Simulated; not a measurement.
The lowest singlet and triplet of AlF (SMILES [F][Al]); geometries from B3LYP-D3(BJ)/def2-TZVP, each state relaxed from the structure named, with no frequency check.
Singlet at the triplet's geometry (charge 0, multiplicity 1):
```xyz
2

F      0.000     0.000    -0.984
Al     0.000     0.000     0.682
```

A positive gap puts the triplet lower; no zero-point energy. U- takes an unrestricted singlet (broken symmetry where lower, unprojected). The triplet is unrestricted in single-reference levels. Active spaces average the two states.

Cores are frozen in the correlated methods.

Programs: an electronic-structure code (Gaussian basis) for Hartree–Fock, density functionals and correlated methods. Values without a source in brackets are computed.

### Question
Give the gap E(singlet) − E(triplet), vertical, at the triplet's geometry at the level U-r2SCAN/def2-TZVPP.

### Answer
-284 kJ/mol

### Question
Estimate the gap E(singlet) − E(triplet), vertical, at the triplet's geometry that U-HF/cc-pV(Q+d)Z returns for this input.

### Answer
-225 kJ/mol

### Question
What is the computed gap E(singlet) − E(triplet), vertical, at the triplet's geometry (FIC-MRCISD+Q on SA-CASSCF(2,3)/cc-pV(Q+d)Z)?

### Answer
-315 kJ/mol

The program is a quantum-chemistry and plane-wave code.
